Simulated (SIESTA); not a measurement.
SIESTA 5.4.2, DFT, PBE, numerical atomic orbitals DZP, PseudoDojo PBE standard norm-conserving (rewritten from UPF to PSML): InSe, atoms displaced (from the phase in space group 160, mp-22691), 4 atoms. Basis and mesh were picked for this test and aren't claimed converged.

- cell: 8.92, 8.92, 8.92 Å; 26.2, 26.2, 26.2°
- distance to the nearest atom: 2.59 to 2.62 Å
- task: scf
- k mesh: 4×4×4
- PAO.BasisSize: DZP
- PAO.EnergyShift: 0.01 Ry
- MeshCutoff: 300 Ry
- ElectronicTemperature: 300 K
- MaxSCFIterations: 200
- SCF.DM.Tolerance: 0.0001
- Diag.ParallelOverK: true
- SolutionMethod: diagon (default)
- Diag.Algorithm: Divide-and-Conquer (default)
- SCF.H.Tolerance: 0.001 eV (default)
- k-points: 44
- basis orbitals: 72
- electrons: 58
- real-space mesh: 90×90×90

Settings of this run: SCF.Mixer.Method = linear, SCF.Mixer.Weight = 0.25, SCF.Mixer.History = 6, SCF.Mixer.Restart = 0, SCF.Mix = Hamiltonian; 2 ranks.

| iteration | FreeEng (eV) | dDmax | dHmax (eV) |
|---|---|---|---|
| 1 | -10210.478054 | 1.388130 | 5.510996 |
| 2 | -10211.576587 | 0.112420 | 1.982297 |
| 3 | -10211.702508 | 0.028318 | 1.372132 |
| 4 | -10211.746366 | 0.017471 | 0.844389 |
| 5 | -10211.763008 | 0.010859 | 0.538408 |
| 6 | -10211.769500 | 0.006846 | 0.343544 |
| 7 | -10211.772083 | 0.004350 | 0.219948 |
| 8 | -10211.773129 | 0.002781 | 0.141013 |
| 9 | -10211.773559 | 0.001785 | 0.090508 |
| 10 | -10211.773738 | 0.001151 | 0.058128 |
| 11 | -10211.773813 | 0.000744 | 0.037340 |
| 12 | -10211.773846 | 0.000482 | 0.026267 |
| 13 | -10211.773860 | 0.000313 | 0.018636 |
| 14 | -10211.773866 | 0.000203 | 0.013262 |
| 15 | -10211.773869 | 0.000133 | 0.009467 |
| 16 | -10211.773870 | 0.000088 | 0.006779 |
| 17 | -10211.773871 | 0.000062 | 0.004870 |
| 18 | -10211.773871 | 0.000044 | 0.003509 |
| 19 | -10211.773871 | 0.000031 | 0.002536 |
| 20 | -10211.773871 | 0.000022 | 0.001838 |
| 21 | -10211.773871 | 0.000016 | 0.001336 |
| 22 | -10211.773871 | 0.000012 | 0.000973 |

It converged after 22 SCF iterations.

Q: The cycle is slow. Which setting should be changed?

A: One answer among several that fit: SCF.Mixer.Method = Broyden (10 SCF iterations), all else kept. The first change moves the result by: energy equal as printed, forces (largest component) 0.23 meV/Å, pressure under 0.001 GPa. Counts are of single runs.
